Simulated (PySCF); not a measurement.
Gas-phase reaction: GaH3 + NH → GaNH2 + 2 H

Energies from PySCF (xtb for GFN2), thermal terms from the rigid-rotor harmonic-oscillator model, ideal gas at 1 bar. † marks an energy on the PBE0/def2-TZVP geometry and frequencies; other levels use their own. 6-31G* has spherical d functions here. Open shells (unrestricted): NH (multiplicity 3), H (multiplicity 2); the rest are closed-shell singlets. GFN2 has no spin-polarisation term. B3LYP is the form with VWN-RPA correlation. Ga: all electrons, no relativistic terms. GaH3, GaNH2: computed as isolated molecules; such fragments, hydroxides, amides, oligomers or adducts are transient or little studied in the gas. The harmonic model lacks anharmonicity and excited electronic states, which grow with temperature; levels with a mode under 35 cm⁻¹ are left out.

ΔH° and ΔS° at 298 K: B3LYP/6-31G* 48 kJ, 82 J/K; GFN2-xTB -135 kJ, 81 J/K; HF/6-31G* 138 kJ, 80 J/K; HF/def2-TZVP† 119 kJ, 81 J/K; M06-2X/def2-TZVP† 15 kJ, 81 J/K; PBE/def2-SVP -6 kJ, 81 J/K.

Q: With the heat capacities included, give log10 K (1 bar) at 500, 800, 1200, 1400, 1600 K from B3LYP/6-31G*, GFN2-xTB, HF/6-31G*, HF/def2-TZVP†, M06-2X/def2-TZVP†, PBE/def2-SVP.

A: 
```csv
T (K),B3LYP/6-31G*,GFN2-xTB,HF/6-31G*,HF/def2-TZVP†,M06-2X/def2-TZVP†,PBE/def2-SVP
500,-0.7,18.4,-10.1,-8.1,2.8,4.9
800,1.4,13.3,-4.5,-3.2,3.6,4.9
1200,2.7,10.5,-1.3,-0.4,4.1,5.0
1400,3.0,9.7,-0.4,0.4,4.3,5.0
1600,3.3,9.1,0.3,1.0,4.4,5.1
```
